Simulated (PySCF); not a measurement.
Gas-phase reaction: BF3 + 3 Cl → BCl3 + 3 F

Method: PySCF energies (xtb for GFN2) plus ideal-gas RRHO corrections (1 bar). 'Table' is the NASA 1993 thermochemical table (part measured, part estimated). † marks an energy on the PBE0/def2-TZVP geometry and frequencies; other levels use their own. Open shells (unrestricted): Cl (multiplicity 2), F (multiplicity 2); the rest are closed-shell singlets. GFN2 has no spin-polarisation term. Spin-orbit splitting is ignored; it lowers the true energy and changes the entropy of Cl, F.

Levels: a) M06-2X/def2-TZVP†; b) PBE0/def2-SVP†; c) LDA/def2-TZVP†; d) HF/def2-TZVP†; e) GFN2-xTB.

Question: Order the levels by the distance of their ΔH°(298 K) from the table for this reaction, closest first.

Answer: a (-3 kJ), b (-35 kJ), c (+74 kJ), e (-105 kJ), d (-127 kJ)

The table gives 607 kJ. The order holds for this reaction alone, and for the 1993 entries, some of which have been revised since.
